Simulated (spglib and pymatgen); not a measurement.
Given:

```xyz
24
Lattice="5.2063 0.0000 0.0000 0.0000 7.8754 0.0000 -0.1039 0.0000 7.8701" Properties=species:S:1:pos:R:3 pbc="T T T"
Ca     5.1304     5.2395     0.6225
Ca    -0.0280     1.3018     7.2476
La     5.0950     2.6753     3.1850
La     0.0074     6.6130     4.6851
Al     2.7276     6.7461     7.0611
Al     2.3749     2.8084     0.8090
Al     2.7423     1.1325     4.8039
Al     2.3602     5.0702     3.0662
Al     2.5279     3.9417     5.8979
Al     2.5745     0.0039     1.9722
O      1.6210     3.9732     1.9148
O      3.4815     0.0354     5.9553
O      0.9776     6.7335     6.9556
O      4.1249     2.7958     0.9145
O      0.9912     1.0805     4.7370
O      4.1112     5.0182     3.1331
O      1.5774     6.6217     2.7294
O      3.5250     2.6840     5.1408
O      1.5609     1.2939     1.2994
O      3.5416     5.2317     6.5708
O      3.5862     7.1289     0.7390
O      1.5162     3.1911     7.1311
O      3.5751     0.6852     3.2810
O      1.5274     4.6229     4.5891
```

Task: Reduce this cell to its standard setting and name the space group.

Result: Monoclinic, point group 2, Pearson symbol mP24; the primitive cell holds 24 atoms. Sites, in one of the equivalent choices of origin:

Space group P2₁ (No. 4); a = 5.206 Å, b = 7.875 Å, c = 7.871 Å, α = 90.00°, β = 90.76°, γ = 90.00°

| atom | site | symmetry | x | y | z |
|---|---|---|---|---|---|
| Ca | 2a | 1 | 0.0130 | 0.1653 | 0.9209 |
| La | 2a | 1 | 0.0133 | 0.8397 | 0.5953 |
| Al | 2a | 1 | 0.4582 | 0.3566 | 0.1028 |
| Al | 2a | 1 | 0.5389 | 0.1438 | 0.6104 |
| Al | 2a | 1 | 0.5005 | 0.5005 | 0.7494 |
| O | 2a | 1 | 0.3162 | 0.5045 | 0.2433 |
| O | 2a | 1 | 0.7946 | 0.3550 | 0.1162 |
| O | 2a | 1 | 0.2024 | 0.1372 | 0.6019 |
| O | 2a | 1 | 0.3099 | 0.8408 | 0.3468 |
| O | 2a | 1 | 0.3031 | 0.1643 | 0.1651 |
| O | 2a | 1 | 0.3093 | 0.4052 | 0.9061 |
| O | 2a | 1 | 0.6950 | 0.0870 | 0.4169 |

The structure is the DFT-relaxed one (GGA, GGA+U or r2SCAN) of Materials Project entry mp-1227186. By spglib and pymatgen, symprec 0.01 Å.
